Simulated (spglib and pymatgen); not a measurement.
This cell was written in a non-standard basis with a shifted origin.

```cif
data_FeSi2
_chemical_formula_sum 'Fe1 Si2'
_space_group_name_H-M_alt 'P 1'
_space_group_IT_number 1
_cell_length_a 6.35753
_cell_length_b 5.76532
_cell_length_c 3.78926
_cell_angle_alpha 70.815
_cell_angle_beta 126.586
_cell_angle_gamma 155.074
loop_
_space_group_symop_operation_xyz
  'x, y, z'
loop_
_atom_site_label
_atom_site_type_symbol
_atom_site_fract_x
_atom_site_fract_y
_atom_site_fract_z
_atom_site_occupancy
Fe1 Fe 0.22350 0.14233 0.13980 1
Si1 Si 0.49490 0.14233 0.91120 1
Si2 Si 0.95210 0.14233 0.36840 1
```

Task: Find the space group, the conventional cell and the occupied Wyckoff positions.

Result: Tetragonal, point group 4/mmm, Pearson symbol tP3; the primitive cell holds 3 atoms. Sites, in one of the equivalent choices of origin:

Space group P4/mmm (No. 123); a = b = 2.6794 Å, c = 5.1049 Å, α = β = γ = 90.00°

```json
[
 {"atom": "Fe", "site": "1a", "symmetry": "4/mmm", "x": "0.0000", "y": "0.0000", "z": "0.0000"},
 {"atom": "Si", "site": "2h", "symmetry": "4mm", "x": "0.5000", "y": "0.5000", "z": "0.2714"}
]
```

Coordinates from mp-20738 of the Materials Project (computed, not measured). Worked out with spglib and pymatgen to 0.01 Å.
